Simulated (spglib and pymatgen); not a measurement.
Space group Pnma (No. 62); a = 13.7745 Å, b = 8.0665 Å, c = 6.2979 Å, α = β = γ = 90.00°

| atom | site | symmetry | x | y | z |
|---|---|---|---|---|---|
| Yb | 4a | -1 | 0.0000 | 0.0000 | 0.0000 |
| Yb | 4c | .m. | 0.2326 | 0.7500 | 0.4943 |
| Zn | 4c | .m. | 0.0932 | 0.2500 | 0.4034 |
| S | 4c | .m. | 0.0923 | 0.2500 | 0.7652 |
| S | 4c | .m. | 0.4339 | 0.2500 | 0.2405 |
| S | 8d | 1 | 0.1675 | 0.0189 | 0.2497 |

Task: Generate every atomic position in the conventional cell.

Result: 28 atoms, in fractional coordinates:

```
atom       x       y       z
----  ------  ------  ------
Yb    0.0000  0.0000  0.0000
Yb    0.0000  0.5000  0.0000
Yb    0.5000  0.0000  0.5000
Yb    0.5000  0.5000  0.5000
Yb    0.2326  0.7500  0.4943
Yb    0.2674  0.2500  0.9943
Yb    0.7326  0.7500  0.0057
Yb    0.7674  0.2500  0.5057
Zn    0.0932  0.2500  0.4034
Zn    0.4068  0.7500  0.9034
Zn    0.5932  0.2500  0.0966
Zn    0.9068  0.7500  0.5966
S     0.0923  0.2500  0.7652
S     0.4077  0.7500  0.2652
S     0.5923  0.2500  0.7348
S     0.9077  0.7500  0.2348
S     0.0661  0.7500  0.7405
S     0.4339  0.2500  0.2405
S     0.5661  0.7500  0.7595
S     0.9339  0.2500  0.2595
S     0.1675  0.0189  0.2497
S     0.1675  0.4811  0.2497
S     0.3325  0.5189  0.7497
S     0.3325  0.9811  0.7497
S     0.6675  0.0189  0.2503
S     0.6675  0.4811  0.2503
S     0.8325  0.5189  0.7503
S     0.8325  0.9811  0.7503
```

Structure: Materials Project mp-1193115, relaxed with DFT. Worked out with spglib and pymatgen to 0.01 Å.
